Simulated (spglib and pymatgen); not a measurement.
**LaIn5Co structure problem**

The cell below is in an arbitrary setting: basis, origin, orientation and order of atoms are not standard.

```
CELL_PARAMETERS angstrom
      2.48822     3.74267    -1.14213
     -1.79097    -2.83490     5.63580
      8.83219    -0.51300    -1.26679
ATOMIC_POSITIONS crystal
  Co 0.40855 0.43556 0.39553
  In 0.72152 0.93556 0.58256
  In 0.09558 0.93556 0.20850
  In 0.09558 0.43556 0.20850
  In 0.90855 0.93556 0.89553
  In 0.72152 0.43556 0.58256
  La 0.90855 0.43556 0.89553
```

**Question.** What is the symmetry of this crystal? Give space group, standard cell and sites.

**Answer.** Tetragonal, point group 4/mmm, Pearson symbol tP7; the primitive cell holds 7 atoms. Sites, in one of the equivalent choices of origin:

Space group P4/mmm (No. 123); a = b = 4.637 Å, c = 7.640 Å, α = β = γ = 90.00°

| atom | site | symmetry | x | y | z |
|---|---|---|---|---|---|
| La | 1a | 4/mmm | 0.0000 | 0.0000 | 0.0000 |
| In | 1c | 4/mmm | 0.5000 | 0.5000 | 0.0000 |
| In | 4i | 2mm. | 0.0000 | 0.5000 | 0.3130 |
| Co | 1b | 4/mmm | 0.0000 | 0.0000 | 0.5000 |

Structure: Materials Project mp-21414, relaxed with DFT. Analysis: spglib and pymatgen, 0.01 Å.
